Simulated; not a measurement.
The volume per atom in a series of structures.

Cell A: LiAg3 (Cu3Au type, Pm-3m), 4 atoms in the cell; this is a structure built by hand that this text hasn't matched to a measured one, k-point mesh 12×12×12 on the run's own vectors.
```
CELL_PARAMETERS angstrom
      4.08878     0.00000     0.00000
      0.00000     4.08878     0.00000
      0.00000     0.00000     4.08878
ATOMIC_POSITIONS crystal
  Li 0.00000 0.00000 0.00000
  Ag 0.50000 0.50000 0.00000
  Ag 0.50000 0.00000 0.50000
  Ag 0.00000 0.50000 0.50000
```

Cell B: LiAg (CsCl type, Pm-3m), 2 atoms in the cell; this is a structure built by hand that this text hasn't matched to a measured one, k-point mesh 16×16×16 on the run's own vectors.
```yaml
crystal:
  lattice:
    - [3.17902, 0.00000, 0.00000]
    - [0.00000, 3.17902, 0.00000]
    - [0.00000, 0.00000, 3.17902]
  atoms:
    - { symbol: Ag, position: [0.00000, 0.00000, 0.00000] }
    - { symbol: Li, position: [0.50000, 0.50000, 0.50000] }
```

Computed with an electronic-structure code (plane waves, PAW), the program's default PAW set. Each column's cells are at rest at that level. No structure search was made; lower ones may exist. The meshes named are those of the closing points.

Values (Å³):

```csv
cell,PBE
A,17.09
B,16.06
```

With PBE the value of A exceeds that of B by 1.03 Å³.

The program is a quantum-chemistry and plane-wave code.
